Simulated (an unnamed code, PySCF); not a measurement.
Reaction (SMILES): CC(=O)O + 2 C (CH4) -> C=O (CH2O) [formaldehyde] + CC (C2H6) [ethane] + CO (CH4O) [methanol]
Geometries: B3LYP-D3(BJ)/def2-TZVP minima from the unnamed code, one conformer each, not searched for the lowest.

Wanted: bond separation energy (enthalpy at 298 K, with B3LYP-D3(BJ) rigid-rotor harmonic-oscillator terms from PySCF), in kcal/mol. Correlated levels leave the core frozen unless marked. Spin-orbit coupling is left out. Non-relativistic. CBS(X,Y): correlation extrapolated as X^-3; Hartree-Fock from the larger set. The bracket is a focal-point correction in the basis named.

From measured enthalpies of formation at 298 K: 44.9 kcal/mol (CC(=O)O -103.4, G2/97 table; C (CH4) -17.8, ATcT 1.112; C=O (CH2O) -26.1, ATcT 1.112; CC (C2H6) -20.0, ATcT 1.112; CO (CH4O) -48.0, ATcT 1.112). It holds spin-orbit effects, and any other conformers, which the calculations lack, and core correlation, which the frozen-core levels lack. This is an older compilation, not checked against later work.

| level | program | bond separation energy (kcal/mol) | error against measurement |
|---|---|---|---|
| PBE-D4/def2-TZVPD | unnamed code + dftd4 | 46.0 | 1.1 |
| BLYP-D4/def2-TZVPD | unnamed code + dftd4 | 44.0 | -0.9 |
| BLYP/def2-TZVPD | unnamed code | 43.3 | -1.6 |
| PBE0-D3(BJ)/def2-TZVPD | unnamed code + dftd3 | 45.6 | 0.7 |
| r2SCANh/def2-TZVPD | unnamed code | 48.0 | 3.1 |
| r2SCAN0/def2-TZVPD | unnamed code | 47.5 | 2.6 |
| LC-wPBE-D4/def2-TZVPD | unnamed code + dftd4 | 45.9 | 1.0 |
| B2GP-PLYP/def2-TZVPD | unnamed code | 44.6 | -0.3 |
| B2PLYP-D4/def2-TZVPD | unnamed code + dftd4 | 44.5 | -0.4 |
| MP2/cc-pVTZ | unnamed code | 46.0 | 1.1 |
| RI-MP2/cc-pVQZ | unnamed code | 45.5 | 0.6 |
| CCSD/cc-pVTZ | unnamed code | 43.4 | -1.5 |
| CCSD(T)/aug-cc-pVTZ | unnamed code | 43.3 | -1.6 |
| CCSD(T) with core electrons/cc-pwCVTZ | unnamed code | 44.6 | -0.3 |
| RI-MP2/CBS(cc-pVTZ,cc-pVQZ)+[CCSD(T)-MP2]/cc-pVTZ | unnamed code | 43.7 | -1.2 |
